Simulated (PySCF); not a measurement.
Sn(H)(F)2(Br), HBrF2Sn, SMILES [F][SnH]([F])[Br], singlet (PBE0/def2-SVP optimised geometry):

```
5

Sn    -0.586    -0.681     0.000
F     -1.023    -1.444     1.709
F      1.335    -0.681     0.000
Br    -1.335     1.656     0.000
H     -1.180    -1.656    -1.255
```

Computed with PBE0/def2-TZVP, def2 effective core potentials past Kr (PySCF).

Question: What are the frontier orbital energies and the dipole moment?

Answer: HOMO-2 -10.40 eV, HOMO-1 -9.32 eV, HOMO -9.27 eV, LUMO -2.51 eV, LUMO+1 -0.79 eV; dipole moment 2.97 D.

On the same geometry PBE/def2-TZVP, def2 effective core potentials past Kr run with PySCF gives HOMO-2 -8.87 eV, HOMO-1 -7.96 eV, HOMO -7.93 eV, LUMO -3.42 eV, LUMO+1 -1.55 eV; dipole moment 2.77 D.
